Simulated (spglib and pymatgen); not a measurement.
## LaAl$_{3}$Cu in I4mm

Space group I4mm (No. 107); a = b = 4.280 Å, c = 10.668 Å, α = β = γ = 90.00°

| atom | site | symmetry | x | y | z |
|---|---|---|---|---|---|
| La | 2a | 4mm | 0.0000 | 0.0000 | 0.9972 |
| Al | 2a | 4mm | 0.0000 | 0.0000 | 0.4029 |
| Al | 4b | 2mm. | 0.0000 | 0.5000 | 0.2466 |
| Cu | 2a | 4mm | 0.0000 | 0.0000 | 0.6308 |

Question: How many optical modes are there at Γ, of which symmetry, and which show in IR and Raman spectra?

Answer: Point group 4mm, 5 atoms in the primitive cell, 15 modes. Γ = 4A1 + B1 + 5E. Acoustic: A1 + E. IR active: 3A1 + 4E. Raman active: 3A1 + B1 + 4E. Silent: none. (Labels as in phonopy's character tables, standard setting.)

Question: State what symmetry allows for the dielectric, piezoelectric and elastic tensors.

Answer: 
- Point group: 4mm
- Centre of inversion: no
- Chiral (Sohncke) group: no
- Spontaneous polarisation: allowed, components z
- Dielectric tensor: 2 independent; non-zero ε11, ε22, ε33
- Piezoelectric tensor: 3 independent; non-zero d15, d24, d31, d32, d33
- Elastic tensor: 6 independent; non-zero C11, C12, C13, C22, C23, C33, C44, C55, C66

(Cartesian frame: a along x, b in the xy plane; Voigt indices.)

Structure: Materials Project mp-1070573, relaxed with DFT. (spglib and pymatgen; tolerance 0.01 Å.)
